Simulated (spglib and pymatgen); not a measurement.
Space group I4/mmm (No. 139); a = b = 4.2757 Å, c = 10.5380 Å, α = β = γ = 90.00°

| atom | site | symmetry | x | y | z |
|---|---|---|---|---|---|
| Sm | 2a | 4/mmm | 0.0000 | 0.0000 | 0.0000 |
| As | 4e | 4mm | 0.0000 | 0.0000 | 0.3813 |
| Pd | 4d | -4m2 | 0.0000 | 0.5000 | 0.2500 |

Problem. Expand the sites to the full conventional cell.

Solution. 10 atoms, in fractional coordinates:

```json
[
 {"atom": "Sm", "x": "0.0000", "y": "0.0000", "z": "0.0000"},
 {"atom": "Sm", "x": "0.5000", "y": "0.5000", "z": "0.5000"},
 {"atom": "As", "x": "0.0000", "y": "0.0000", "z": "0.3813"},
 {"atom": "As", "x": "0.0000", "y": "0.0000", "z": "0.6187"},
 {"atom": "As", "x": "0.5000", "y": "0.5000", "z": "0.1187"},
 {"atom": "As", "x": "0.5000", "y": "0.5000", "z": "0.8813"},
 {"atom": "Pd", "x": "0.0000", "y": "0.5000", "z": "0.2500"},
 {"atom": "Pd", "x": "0.0000", "y": "0.5000", "z": "0.7500"},
 {"atom": "Pd", "x": "0.5000", "y": "0.0000", "z": "0.2500"},
 {"atom": "Pd", "x": "0.5000", "y": "0.0000", "z": "0.7500"}
]
```

Coordinates from mp-570216 of the Materials Project (computed, not measured). Worked out with spglib and pymatgen to 0.01 Å.
